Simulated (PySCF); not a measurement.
Gas-phase reaction: 2 NbOCl₃ + 2 Cl₂ ⇌ 2 NbCl₅ + O₂

Method: PySCF energies plus ideal-gas RRHO corrections (1 bar). † marks an energy on the PBE0/def2-TZVP geometry and frequencies; other levels use their own. MP2 and CCSD(T) freeze the core. Open shells (unrestricted): O₂ (multiplicity 3); the rest are closed-shell singlets. B3LYP is the form with VWN-RPA correlation. Nb: scalar-relativistic def2 core potential, no spin-orbit coupling. MP2 isn't extrapolated to the basis-set limit; its ΔH°(298 K) is 100.3 kJ in def2-SVP and 138.6 kJ in def2-TZVPP. CCSD(T) isn't extrapolated to the basis-set limit. The harmonic model lacks anharmonicity and excited electronic states, which grow with temperature; levels with a mode under 35 cm⁻¹ are left out. Soft modes under 120 cm⁻¹ make the harmonic entropy rough for NbOCl₃, NbCl₅. Warning, large T1 diagnostic: NbCl₅, NbOCl₃ (CCSD(T)/def2-SVP†).

```json
[
 {"level": "B3LYP/def2-TZVP†", "ΔE electronic, kJ": "81", "ΔH°(298 K), kJ": "84", "ΔS°(298 K), J/K": "-149", "ΔG°(1200 K), kJ": "251"},
 {"level": "CCSD(T)/def2-SVP†", "ΔE electronic, kJ": "51", "ΔH°(298 K), kJ": "54", "ΔS°(298 K), J/K": "-149", "ΔG°(1200 K), kJ": "221"},
 {"level": "M06-2X/def2-TZVP†", "ΔE electronic, kJ": "77", "ΔH°(298 K), kJ": "80", "ΔS°(298 K), J/K": "-149", "ΔG°(1200 K), kJ": "247"},
 {"level": "MP2/def2-TZVPP†", "ΔE electronic, kJ": "136", "ΔH°(298 K), kJ": "139", "ΔS°(298 K), J/K": "-149", "ΔG°(1200 K), kJ": "306"},
 {"level": "PBE/def2-SVP", "ΔE electronic, kJ": "-23", "ΔH°(298 K), kJ": "-19", "ΔS°(298 K), J/K": "-151", "ΔG°(1200 K), kJ": "151"},
 {"level": "PBE0/def2-QZVP†", "ΔE electronic, kJ": "51", "ΔH°(298 K), kJ": "54", "ΔS°(298 K), J/K": "-149", "ΔG°(1200 K), kJ": "221"},
 {"level": "PBE0/def2-SVP†", "ΔE electronic, kJ": "-30", "ΔH°(298 K), kJ": "-27", "ΔS°(298 K), J/K": "-149", "ΔG°(1200 K), kJ": "140"},
 {"level": "r2SCAN/def2-TZVP†", "ΔE electronic, kJ": "4", "ΔH°(298 K), kJ": "7", "ΔS°(298 K), J/K": "-149", "ΔG°(1200 K), kJ": "174"},
 {"level": "ωB97M-V/def2-TZVP†", "ΔE electronic, kJ": "76", "ΔH°(298 K), kJ": "79", "ΔS°(298 K), J/K": "-149", "ΔG°(1200 K), kJ": "246"},
 {"level": "ωB97X-V/def2-TZVP†", "ΔE electronic, kJ": "75", "ΔH°(298 K), kJ": "78", "ΔS°(298 K), J/K": "-149", "ΔG°(1200 K), kJ": "245"}
]
```
ΔH° is lowest at PBE0/def2-SVP† and highest at MP2/def2-TZVPP†. No reference value is set beside these.
